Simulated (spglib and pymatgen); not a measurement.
# GdY(CoB)4: a form to analyse

```
CELL_PARAMETERS angstrom
      3.55383     0.00000     0.00000
      0.00000     3.55383     0.00000
      0.00000     0.00000     9.50379
ATOMIC_POSITIONS crystal
  Y  0.50000 0.50000 0.50000
  Gd 0.00000 0.00000 0.00000
  Co 0.00000 0.50000 0.25201
  Co 0.00000 0.50000 0.74799
  Co 0.50000 0.00000 0.25201
  Co 0.50000 0.00000 0.74799
  B  0.50000 0.50000 0.15426
  B  0.50000 0.50000 0.84574
  B  0.00000 0.00000 0.65000
  B  0.00000 0.00000 0.35000
```

Task: Write the same structure as an XYZ file.

Result: 
```xyz
10
Lattice="3.5538 0.0000 0.0000 0.0000 3.5538 0.0000 0.0000 0.0000 9.5038" Properties=species:S:1:pos:R:3 pbc="T T T"
Y      1.7769     1.7769     4.7519
Gd     0.0000     0.0000     0.0000
Co     0.0000     1.7769     2.3951
Co     0.0000     1.7769     7.1087
Co     1.7769     0.0000     2.3951
Co     1.7769     0.0000     7.1087
B      1.7769     1.7769     1.4661
B      1.7769     1.7769     8.0377
B      0.0000     0.0000     6.1775
B      0.0000     0.0000     3.3263
```

Coordinates from mp-1224503 of the Materials Project (computed, not measured). (spglib and pymatgen; tolerance 0.01 Å.)
